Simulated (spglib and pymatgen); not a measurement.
Space group Pbca (No. 61); a = 5.9458 Å, b = 6.2348 Å, c = 15.3744 Å, α = 90.00°, β = 90.00°, γ = 90.00°

| atom | site | symmetry | x | y | z |
|---|---|---|---|---|---|
| Pd | 4b | -1 | 0.5000 | 0.5000 | 0.5000 |
| I | 8c | 1 | 0.0405 | 0.0950 | 0.1507 |
| O | 8c | 1 | 0.3823 | 0.3285 | 0.3967 |
| O | 8c | 1 | 0.2567 | 0.2345 | 0.2141 |
| O | 8c | 1 | 0.1869 | 0.0041 | 0.0515 |

**Question.** Do the factor-group analysis of the Γ-point phonons.

**Answer.** Point group mmm, 36 atoms in the primitive cell, 108 modes. Γ = 12Ag + 12B1g + 12B2g + 12B3g + 15Au + 15B1u + 15B2u + 15B3u. Acoustic: B1u + B2u + B3u. IR active: 14B1u + 14B2u + 14B3u. Raman active: 12Ag + 12B1g + 12B2g + 12B3g. Silent: 15Au. (Labels as in phonopy's character tables, standard setting.)

Coordinates from mp-1198404 of the Materials Project (computed, not measured). Analysis: spglib and pymatgen, 0.01 Å.
